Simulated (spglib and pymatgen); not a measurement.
Simulated powder pattern, Co Kα, λ = 1.79026 Å (kinematic, ideal powder, no thermal factors, no anomalous dispersion; the 14 strongest lines at most, above 1 %, up to 2θ = 90°):

```json
[
 {"2θ (°)": "22.40", "I/Imax (%)": "99"},
 {"2θ (°)": "31.89", "I/Imax (%)": "87"},
 {"2θ (°)": "39.32", "I/Imax (%)": "100"},
 {"2θ (°)": "45.72", "I/Imax (%)": "50"},
 {"2θ (°)": "51.49", "I/Imax (%)": "49"},
 {"2θ (°)": "56.82", "I/Imax (%)": "37"},
 {"2θ (°)": "66.65", "I/Imax (%)": "33"},
 {"2θ (°)": "71.29", "I/Imax (%)": "25"},
 {"2θ (°)": "75.80", "I/Imax (%)": "17"},
 {"2θ (°)": "80.22", "I/Imax (%)": "40"},
 {"2θ (°)": "84.58", "I/Imax (%)": "12"},
 {"2θ (°)": "88.91", "I/Imax (%)": "12"}
]
```

Question: To which candidate does the pattern belong?
(A) TmMg3, P4/mmm (No. 123), a = b = 4.9337 Å, c = 4.0121 Å, α = β = γ = 90.00°
(B) TmMg3, Pm-3m (No. 221), a = b = c = 4.6081 Å, α = β = γ = 90.00°
(C) Mg3Cd, Pmm2 (No. 25), a = 3.2062 Å, b = 5.0284 Å, c = 5.3494 Å, α = β = γ = 90.00°
(D) CeMg, C2/m (No. 12), a = 11.2093 Å, b = 3.3851 Å, c = 5.9437 Å, α = γ = 90.00°, β = 111.52°

Answer: B, TmMg3, Pm-3m (No. 221), a = b = c = 4.6081 Å, α = β = γ = 90.00°

Other candidates: TmMg3, DFT-relaxed, Materials Project mp-1187597; Mg3Cd, DFT-relaxed, Materials Project mp-1016237; CeMg, DFT-relaxed, Materials Project mp-1038816.

Coordinates from mp-1187579 of the Materials Project (computed, not measured). (spglib and pymatgen; tolerance 0.01 Å.)
